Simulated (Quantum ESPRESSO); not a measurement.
A self-consistent single point of the (001) slab of As (cut from a parent of space group no. 166; 6 atoms in the cell) with Quantum ESPRESSO

Computed with LDA (PZ), GBRV 1.5 ultrasoft (LDA) pseudopotentials (plane waves; Quantum ESPRESSO).

The input file:

```fortran
&control
 calculation = 'scf'
 prefix = 'pwscf'
 outdir = './tmp/'
 pseudo_dir = './'
 verbosity = 'high'
 tprnfor = .true.
 tefield = .true.
 dipfield = .true.
/
&system
 ibrav = 4
 celldm(1) = 6.965732365
 celldm(3) = 5.07106844357
 nat = 6
 ntyp = 1
 ecutwfc = 40
 ecutrho = 200
 occupations = 'smearing'
 smearing = 'cold'
 degauss = 0.0036749
 edir = 3
 emaxpos = 0.970
 eopreg = 0.05
 eamp = 0.0
/
&electrons
 conv_thr = 1e-10
 mixing_beta = 0.3
 mixing_mode = 'local-TF'
/
ATOMIC_SPECIES
As    74.9216  as_lda_v1.uspp.F.UPF
ATOMIC_POSITIONS crystal
As    0.000000000    0.000000000    0.732513000
As    0.666666667    0.333333333    0.663828000
As    0.666666667    0.333333333    0.336167000
As    0.333333333    0.666666667    0.267487000
As    0.333333333    0.666666667    0.534337000
As    0.000000000    0.000000000    0.465657000
K_POINTS automatic
7 7 1  0 0 0
```

The program printed (abridged):

```
     Presently no symmetry can be used with electric field
     G-vector sticks info
     --------------------
     sticks:   dense  smooth     PW     G-vecs:    dense   smooth      PW
     Sum         673     535    163                70935    50633    8905

     bravais-lattice index     =            4
     lattice parameter (alat)  =       6.9657  a.u.
     unit-cell volume          =    1484.3300 (a.u.)^3
     number of atoms/cell      =            6
     number of atomic types    =            1
     number of electrons       =        30.00
     number of Kohn-Sham states=           19
     kinetic-energy cutoff     =      40.0000  Ry
     charge density cutoff     =     200.0000  Ry
     scf convergence threshold =      1.0E-10
     mixing beta               =       0.3000
     number of iterations used =            8  local-TF  mixing
     Exchange-correlation= SLA  PZ   NOGX NOGC
                           (   1   1   0   0   0   0   0)

     crystal axes: (cart. coord. in units of alat)
               a(1) = (   1.000000   0.000000   0.000000 )
               a(2) = (  -0.500000   0.866025   0.000000 )
               a(3) = (   0.000000   0.000000   5.071068 )

     reciprocal axes: (cart. coord. in units 2 pi/alat)
               b(1) = (  1.000000  0.577350 -0.000000 )
               b(2) = (  0.000000  1.154701  0.000000 )
               b(3) = (  0.000000 -0.000000  0.197197 )

     ./as_lda_v1.uspp.F.UPF
     Pseudo is Ultrasoft + core correction, Zval =  5.0
     Using radial grid of  875 points,  6 beta functions with:
     Q(r) pseudized with  8 coefficients,  rinner =    1.300   1.300   1.300
                                                       1.300   1.300

     atomic species   valence    mass     pseudopotential
     As                5.00    74.92160     As( 1.00)

     No symmetry found

     point group C_1 (1)
     there are  1 classes
   Cartesian axes

   [... lines left out ...]
         5        As     tau(   5) = (  0.3333333  0.6666667  0.5343370  )
         6        As     tau(   6) = (  0.0000000  0.0000000  0.4656570  )

     number of k points=    25  Marzari-Vanderbilt smearing, width (Ry)=  0.0037
                       cart. coord. in units 2pi/alat
        k(    1) = (   0.0000000   0.0000000   0.0000000), wk =   0.0408163
        k(    2) = (   0.0000000   0.1649572   0.0000000), wk =   0.0816327
        k(    3) = (   0.0000000   0.3299144   0.0000000), wk =   0.0816327
   [... 22 lines left out ...]

     Dense  grid:    70935 G-vectors     FFT dimensions: (  32,  32, 160)

     Smooth grid:    50633 G-vectors     FFT dimensions: (  30,  30, 144)

     Initial potential from superposition of free atoms

     starting charge      29.9988, renormalised to      30.0000

     negative rho (up, down):  9.414E-06 0.000E+00

     Adding external electric field

     Computed dipole along edir(3) :
        Elec. dipole          0.0448 Ry au,          0.1140 Debye
        Ion. dipole           0.0448 Ry au,          0.1140 Debye
        Dipole                0.0002 Ry au,          0.0005 Debye
        Dipole field          0.0000 Ry au,

        Potential amp.       -0.0001 Ry
        Total length         33.5575 bohr
     Self-consistent Calculation

     iteration #  1     ecut=    40.00 Ry     beta= 0.30
     Davidson diagonalization with overlap

---- Real-time Memory Report at c_bands before calling an iterative solver
           267 MiB given to the printing process from OS
            93 MiB allocation reported by mallinfo(arena+hblkhd)
------------------
     ethr =  1.00E-02,  avg # of iterations =  2.0
     Minimization algorithm failed to find Fermi energy: reverting to bisection
     Possible cause: smearing is larger than the electronic band-gap.

     Threshold (ethr) on eigenvalues was too large:
     Diagonalizing with lowered threshold

     Davidson diagonalization with overlap

---- Real-time Memory Report at c_bands before calling an iterative solver
           326 MiB given to the printing process from OS
           113 MiB allocation reported by mallinfo(arena+hblkhd)
------------------
     ethr =  1.67E-04,  avg # of iterations =  3.2

     negative rho (up, down):  7.946E-07 0.000E+00

     Adding external electric field

   [... lines left out ...]
        Dipole field          0.0000 Ry au,

        Potential amp.       -0.0001 Ry
        Total length         33.5575 bohr

     total energy              =    -238.79249889 Ry
     estimated scf accuracy    <          2.2E-10 Ry

     iteration # 18     ecut=    40.00 Ry     beta= 0.30
     Davidson diagonalization with overlap

---- Real-time Memory Report at c_bands before calling an iterative solver
           363 MiB given to the printing process from OS
           137 MiB allocation reported by mallinfo(arena+hblkhd)
------------------
     ethr =  7.31E-13,  avg # of iterations =  4.1

     negative rho (up, down):  4.582E-05 0.000E+00

     Adding external electric field

     Computed dipole along edir(3) :
        Elec. dipole          0.0448 Ry au,          0.1140 Debye
        Ion. dipole           0.0448 Ry au,          0.1140 Debye
        Dipole                0.0001 Ry au,          0.0003 Debye
        Dipole field          0.0000 Ry au,

        Potential amp.       -0.0001 Ry
        Total length         33.5575 bohr
     End of self-consistent calculation

          k = 0.0000 0.0000 0.0000 (  6269 PWs)   bands (ev):

   -12.6286 -12.2608 -11.9324  -6.9789  -5.7460  -4.4259   0.1132   0.6458
     0.6458   0.7706   0.7706   0.8212   0.8212   1.3110   2.2111   2.3099
     3.8628   3.8629   4.0056

     occupation numbers
     1.0000   1.0000   1.0000   1.0000   1.0000   1.0000   1.0000   1.0000
     1.0000   1.0000   1.0000   1.0000   1.0000   1.0000   1.0087   0.8184
     0.0000   0.0000   0.0000

          k = 0.0000 0.1650 0.0000 (  6266 PWs)   bands (ev):

   -12.3674 -12.0047 -11.6825  -6.8871  -5.7896  -4.7684  -1.3667  -1.0804
    -0.5471   0.0104   0.2878   0.4307   0.5022   1.7389   2.3065   3.1225
     4.0013   4.2198   4.3590

     occupation numbers
     1.0000   1.0000   1.0000   1.0000   1.0000   1.0000   1.0000   1.0000
     1.0000   1.0000   1.0000   1.0000   1.0000   1.0000   0.8612   0.0000
     0.0000   0.0000   0.0000

   [... 23 blocks of this kind left out ...]

     the Fermi energy is     2.3387 ev

!    total energy              =    -238.79249889 Ry
     estimated scf accuracy    <          2.2E-11 Ry
     smearing contrib. (-TS)   =      -0.00002866 Ry
     internal energy E=F+TS    =    -238.79247023 Ry

     The total energy is F=E-TS. E is the sum of the following terms:
     one-electron contribution =    -255.76811478 Ry
     hartree contribution      =     138.41784955 Ry
     xc contribution           =    -186.44925859 Ry
     ewald contribution        =      65.00705359 Ry
     electric field correction =       0.00000000 Ry

     convergence has been achieved in  18 iterations

     negative rho (up, down):  4.582E-05 0.000E+00

     Forces acting on atoms (cartesian axes, Ry/au):

     atom    1 type  1   force =     0.00000000   -0.00000002    0.01135753
     atom    2 type  1   force =     0.00000001    0.00000001   -0.02165070
     atom    3 type  1   force =    -0.00000001   -0.00000002    0.02168778
     atom    4 type  1   force =    -0.00000000    0.00000002   -0.01139145
     atom    5 type  1   force =     0.00000001   -0.00000001    0.01537862
     atom    6 type  1   force =    -0.00000000    0.00000001   -0.01538177

     Total force =     0.040878     Total SCF correction =     0.000003

   JOB DONE.
```

The run converged in 18 iterations.

The starting cell comes from a database of computed structures (which also holds hypothetical and non-ambient phases and stackings), without a prior relaxation at this level. The slab is cut from that crystal, and its faces are unrelaxed. Its lattice was rescaled in the plane by a random factor within 2.5 % of one. Spin polarisation is off, though cut faces can carry moments; the slab shows no gap.

Cost on one core of a shared machine: roughly 2 min.
